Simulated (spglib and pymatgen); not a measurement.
## Ce(FeSb3)4 in Im-3

```cif
data_Ce2Fe8Sb24
_chemical_formula_sum 'Ce2 Fe8 Sb24'
_space_group_name_H-M_alt 'Im-3'
_space_group_IT_number 204
_space_group_name_Hall '-I 2 2 3'
_cell_length_a 9.15626
_cell_length_b 9.15626
_cell_length_c 9.15626
_cell_angle_alpha 90.000
_cell_angle_beta 90.000
_cell_angle_gamma 90.000
loop_
_atom_site_label
_atom_site_type_symbol
_atom_site_symmetry_multiplicity
_atom_site_Wyckoff_symbol
_atom_site_fract_x
_atom_site_fract_y
_atom_site_fract_z
_atom_site_occupancy
Ce1 Ce 2 a 0.00000 0.00000 0.00000 1
Fe1 Fe 8 c 0.25000 0.25000 0.25000 1
Sb1 Sb 24 g 0.00000 0.16308 0.33368 1
```

**Question.** Describe the stacking of atomic layers parallel to (001) and the surface mesh of an ideal cut.

**Answer.** Surface mesh 9.156 Å × 9.156 Å, angle 90.0°, area 83.84 Å². The stacking repeats (up to a lateral shift) every 4.578 Å. Layers (atoms within 0.1 Å grouped), per mesh:

```tsv
layer	height (Å)	atoms	gap to next (Å)
1	0.01	Sb4	0.78
2	0.80	Fe4	0.78
3	1.58	Sb4	1.51
4	3.08	Ce Sb4	1.51
```

Coordinates from mp-1181682 of the Materials Project (computed, not measured). Analysis: spglib and pymatgen, 0.01 Å.
